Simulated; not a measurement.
Input and output of a self-consistent single point for Fe₃Ag (I4/mmm, 4 atoms in the cell) (unnamed code).

Method: PBE (plane waves, PAW; the unnamed code).

```
CELL_PARAMETERS angstrom
     -1.77138     1.77138     3.94565
      1.77138    -1.77138     3.94565
      1.77138     1.77138    -3.94565
ATOMIC_POSITIONS crystal
  Fe 0.50000 0.50000 0.00000
  Fe 0.75000 0.25000 0.50000
  Fe 0.25000 0.75000 0.50000
  Ag 0.00000 0.00000 0.00000
```
Moments meant for the start (each program seeds them in its own way; μB, in the order of the atoms Fe Fe Fe Ag): 4.0 4.0 4.0 0.0.

Reference input (self-consistent single point, DFT, PBE, plane waves, default PAW files): basis.ecutwfc = 420 eV; kpoints.mp_grid.grid = 9 9 9; hamiltonian.xc = pbe; hamiltonian.pseudopotentials = {kind: paw} (the program's default PAW files); magnetization.spin_polarized = true; scf.occupations.method = cold; scf.occupations.width = 0.05 eV. This run's input differs from it in these lines:

Input for the unnamed code:
```diff
@@ -11,3 +11,3 @@
 basis:
-  ecutwfc: 420.0
+  ecutwfc: 840.0
 kpoints:
```

The program printed (abridged):

```
SCF iter   1: F=—  HF=-21031.151565 eV  |F-HF|=—  |Δ(HF+E_count)|=         —  Δρ=1.24e-1 (↑1.24e-1 ↓1.15e-1)  dr2=1.18e1  dr2_m=4.38e0  M=8.071 μB ∫|m|=8.303 μB  β_m=0.30  ethr=3.10e-3  ⟨swp⟩=6.8  Hψ=25142  notcnv=0  defer=4
Mixer restart at iter 1: flushing history
all-band conjugate gradients solve this SCF's bands
preconditioner: auto → Kerker (q_TF=auto, 2.869 Å⁻¹)
   [... lines left out ...]
SCF iter  15: F=—  HF=-21030.383518 eV  |F-HF|=—  |Δ(HF+E_count)|=   2.30e-9  S|Δr|=    0.00e0  Δρ=2.57e-5 (↑1.10e-5 ↓2.57e-5)  dr2=7.20e-7  dr2_m=3.45e-8  M=7.683 μB ∫|m|=8.198 μB  β_m=0.82  ethr=1.49e-10  ⟨swp⟩=9.2  Hψ=30068  notcnv=0
SCF iter  16: F=-21030.383517 eV  HF=-21030.383518 eV  |F-HF|=3.45e-9  |Δ(HF+E_count)|=   3.18e-8  S|Δr|=    0.00e0  Δρ=1.57e-6 (↑1.57e-6 ↓9.90e-7)  dr2=3.71e-9  dr2_m=1.44e-10  M=7.683 μB ∫|m|=8.198 μB  ethr=1.49e-10  ⟨swp⟩=2.0  Hψ=19132  notcnv=0
SCF 1 converged in 16 iterations: F = -21030.383517 eV  dr2 = 3.71e-9
Stability not checked (fill_not_monotonic)
Magnetization: 7.6827 μB (37.3414 up, 29.6586 down)
Absolute magnetization: 8.1986 μB (∫|ρ↑−ρ↓|, with the PAW one-centre terms)
Spin contamination: 0.1872 ħ² per cell (⟨S²⟩ above its minimum at these occupations)
Per-site moments (μB) at R_I (Å): [(2.57142415161578, 1.0333571349349424), (2.5804650670592792, 1.0333571349349424), (2.5804650670592792, 1.0333571349349424), (0.10194363971131257, 1.0333571349349424)]
Free energy (F): -21030.383517 eV
Internal energy: -21030.384054 eV  (E = F + TS)
E sigma→0 (E₀):  -21030.383696 eV
   [... lines left out ...]
Fermi energy:    19.187435 eV
   [... lines left out ...]
  atom   1  Fe    -0.00000000    -0.00000000     0.00000000
   [... zero for the other atoms too ...]
--- Stress (GPa, compression-positive) ---
       18.572038       0.000000      -0.000000
        0.000000      18.572038      -0.000000
        0.000000       0.000000       6.908240
  P = ⅓ Tr σ = 14.6841 GPa (146.841 kbar)
  The stress holds the Pulay correction. Without it, at fixed plane waves, as pw.x and ABINIT print it: P = 14.6802 GPa
```

The run converged in 16 iterations. Against the reference run the free energy falls by 3.5 meV/atom, the pressure hardly changes (14.70 to 14.68 GPa) and the size of the net moment stays at 1.92 μB/atom.

The starting cell was generated: these elements placed on a structure prototype, without a prior relaxation; it need not be a known phase or ordering of this composition. Its lattice was rescaled by a random factor within 2.5 % of one. The magnetic order is the one reached from the typed start; others were not searched systematically. The unnamed code's pressure includes its estimate of the finite-basis (Pulay) stress.

Cost on one core of a shared machine: roughly 60 s.
